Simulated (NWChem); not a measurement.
```json
[
 {"": "A", "SMILES": "[S]=[W]([F])(=[S])[Cl]", "formula": "WS2ClF", "geometry optimised at": "PBE0/def2-SVP"},
 {"": "B", "SMILES": "[NH]=[W]([N](C)C)(=[S])[F]", "formula": "C2H7FN2SW", "geometry optimised at": "PBE0/def2-SVP"},
 {"": "C", "SMILES": "CO[Si](C)(OC)[SiH](F)F", "formula": "C3H10F2O2Si2", "geometry optimised at": "PBE-D3(BJ)/def2-SVP"},
 {"": "D", "SMILES": "[OH][Ga]([CH3])[OH]", "formula": "CH5GaO2", "geometry optimised at": "PBE0/def2-SVP"}
]
```

**Question.** Rank by dipole moment, lowest first, as NWChem gives it at TPSS/def2-SVP; def2 core potentials past Kr. Flexible species stand in one conformer each, which need not be the lowest.

**Answer.** A (0.91 D), C (1.60 D), D (2.03 D), B (4.18 D)
